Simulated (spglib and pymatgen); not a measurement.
# Pr(MnCo₂)₄ in I4/mmm

Space group I4/mmm (No. 139); a = 8.500 Å, b = 8.500 Å, c = 4.542 Å, α = 90.00°, β = 90.00°, γ = 90.00°

```csv
atom,site,symmetry,x,y,z
Pr,2a,4/mmm,0.0000,0.0000,0.0000
Mn,8f,..2/m,0.2500,0.2500,0.2500
Co,8i,m2m.,0.0000,0.3610,0.0000
Co,8j,m2m.,0.0000,0.2334,0.5000
```

Question: List all atoms of the conventional cell.

Answer: 26 atoms, in fractional coordinates:

```tsv
atom	x	y	z
Pr	0.0000	0.0000	0.0000
Pr	0.5000	0.5000	0.5000
Mn	0.2500	0.2500	0.2500
Mn	0.2500	0.2500	0.7500
Mn	0.2500	0.7500	0.2500
Mn	0.2500	0.7500	0.7500
Mn	0.7500	0.2500	0.2500
Mn	0.7500	0.2500	0.7500
Mn	0.7500	0.7500	0.2500
Mn	0.7500	0.7500	0.7500
Co	0.0000	0.3610	0.0000
Co	0.0000	0.6390	0.0000
Co	0.1390	0.5000	0.5000
Co	0.3610	0.0000	0.0000
Co	0.5000	0.1390	0.5000
Co	0.5000	0.8610	0.5000
Co	0.6390	0.0000	0.0000
Co	0.8610	0.5000	0.5000
Co	0.0000	0.2334	0.5000
Co	0.0000	0.7666	0.5000
Co	0.2334	0.0000	0.5000
Co	0.2666	0.5000	0.0000
Co	0.5000	0.2666	0.0000
Co	0.5000	0.7334	0.0000
Co	0.7334	0.5000	0.0000
Co	0.7666	0.0000	0.5000
```

The structure is the DFT-relaxed one (GGA, GGA+U or r2SCAN) of Materials Project entry mp-1104566. By spglib and pymatgen, symprec 0.01 Å.
